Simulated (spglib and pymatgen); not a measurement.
Film: Tb(SiRu)2, I4/mmm (No. 139), a = b = 4.1682 Å, c = 9.5504 Å, α = β = γ = 90.00°.

Substrate: CaF2, Fm-3m (No. 225), a = b = c = 5.5160 Å, α = β = γ = 90.00°; face (001).

Problem. How well do low-index faces of Tb(SiRu)2 match CaF2 (001)? Give a small common cell within about 3 % in length and 1 % in angle.

Solution. This is not unique; one that fits is lattice matching after Zur and McGill, cells up to 250 Å², about 3 % in length and 1 % in angle, strain as put on the film; geometry alone, chemistry at the interface ignored.

| film face | film meshes | substrate meshes | area (Å²) | side 1 (Å) | side 2 (Å) | angle (°) | strain 1 (%) | strain 2 (%) |
|---|---|---|---|---|---|---|---|---|
| (001) | 8 | 9 | 136.9 | 11.70 | 11.70 | 90.0 | -0.7 | -0.7 |
| (100) | 5 | 13 | 197.8 | 12.33 | 16.08 | 85.6 | -2.7 | +2.2 |
| (110) | 8 | 15 | 228.2 | 11.70 | 19.50 | 90.0 | -0.7 | +2.1 |
| (101) | 7 | 10 | 152.1 | 5.52 | 27.58 | 90.0 | -1.7 | +1.8 |

CaF2: Structure: Materials Project mp-2741, relaxed with DFT.

Coordinates from mp-3678 of the Materials Project (computed, not measured). By spglib and pymatgen, symprec 0.01 Å.
